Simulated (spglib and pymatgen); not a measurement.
Simulated powder pattern, Co Kα, λ = 1.79026 Å (kinematic, ideal powder, no thermal factors, no anomalous dispersion; the 14 strongest lines at most, above 1 %, up to 2θ = 90°):

```
2θ (°)  I/Imax (%)
------  ----------
14.14           63
30.18           14
31.40          100
32.83           29
34.46           16
36.26           37
40.29           16
44.81           21
49.34           60
51.59           15
52.31           24
59.66           16
80.38           28
80.98           14
```

Pick the candidate that matches the pattern.
A. CdO, Fm-3m (No. 225), a = b = c = 4.7220 Å, α = β = γ = 90.00°
B. CuI, P-3m1 (No. 164), a = b = 4.1286 Å, c = 7.4781 Å, α = β = 90.00°, γ = 120.00°
C. CdS, F-43m (No. 216), a = b = c = 5.8859 Å, α = β = γ = 90.00°
D. CdI2, P-3m1 (No. 164), a = b = 4.2893 Å, c = 36.3728 Å, α = β = 90.00°, γ = 120.00°

D, CdI2, P-3m1 (No. 164), a = b = 4.2893 Å, c = 36.3728 Å, α = β = 90.00°, γ = 120.00°

Other candidates: CdO, DFT-relaxed, Materials Project mp-1132; CuI, DFT-relaxed, Materials Project mp-570081; CdS, DFT-relaxed, Materials Project mp-2469.

Coordinates from mp-567359 of the Materials Project (computed, not measured). Worked out with spglib and pymatgen to 0.01 Å.
